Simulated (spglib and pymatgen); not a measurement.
Simulated powder pattern, Co Kα, λ = 1.79026 Å (kinematic, ideal powder, no thermal factors, no anomalous dispersion; the 14 strongest lines at most, above 1 %, up to 2θ = 90°):

| 2θ (°) | I/Imax (%) |
|---|---|
| 20.46 | 53 |
| 21.16 | 53 |
| 22.03 | 84 |
| 27.34 | 96 |
| 33.07 | 40 |
| 34.20 | 40 |
| 35.71 | 45 |
| 35.76 | 67 |
| 36.17 | 53 |
| 38.63 | 39 |
| 38.83 | 100 |
| 41.70 | 56 |
| 43.74 | 60 |
| 45.99 | 49 |

Q: Pick the candidate that matches the pattern.
A. LiGaCl4, P2₁/c (No. 14), a = 7.0019 Å, b = 6.5523 Å, c = 12.8580 Å, α = γ = 90.00°, β = 92.86°
B. AlGaCl4, P2₁/c (No. 14), a = 7.2206 Å, b = 9.9453 Å, c = 11.5745 Å, α = γ = 90.00°, β = 125.94°
C. Ga2NiCl8, C2/c (No. 15), a = 17.0165 Å, b = 7.8548 Å, c = 11.6157 Å, α = γ = 90.00°, β = 130.65°
D. NaGaCl4, P2₁2₁2₁ (No. 19), a = 6.1762 Å, b = 9.8033 Å, c = 10.2620 Å, α = β = γ = 90.00°

A: B, AlGaCl4, P2₁/c (No. 14), a = 7.2206 Å, b = 9.9453 Å, c = 11.5745 Å, α = γ = 90.00°, β = 125.94°

Other candidates: NaGaCl4, DFT-relaxed, Materials Project mp-1190761; LiGaCl4, DFT-relaxed, Materials Project mp-28341; Ga2NiCl8, DFT-relaxed, Materials Project mp-580999.

Structure: Materials Project mp-541111, relaxed with DFT. By spglib and pymatgen, symprec 0.01 Å.
